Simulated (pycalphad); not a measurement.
Phase fractions of Zr-56.91Al (wt.%)

Source of the numbers: pycalphad with the COST 507 light-alloy database (1999); pressure 1 atm. These are 1990s assessments: newer ones move some temperatures and phases. Phase fractions are per mole of atoms.

```tsv
T (K)	LIQUID	AL3ZR	FCC_A1
1900	1.000	-	-
1825	0.621	0.379	-
1750	0.436	0.564	-
1675	0.364	0.636	-
1600	0.327	0.673	-
1525	0.305	0.695	-
1450	0.292	0.708	-
1375	0.283	0.717	-
1300	0.277	0.723	-
1225	0.273	0.727	-
1150	0.271	0.729	-
1075	0.269	0.731	-
1000	0.269	0.731	-
925	-	0.731	0.269
850	-	0.732	0.268
775	-	0.732	0.268
700	-	0.732	0.268
625	-	0.732	0.268
550	-	0.732	0.268
```

Database names, with the compositions (at.%) that they take in these runs: AL3ZR: Al 75 Zr 25. FCC_A1 is fcc.
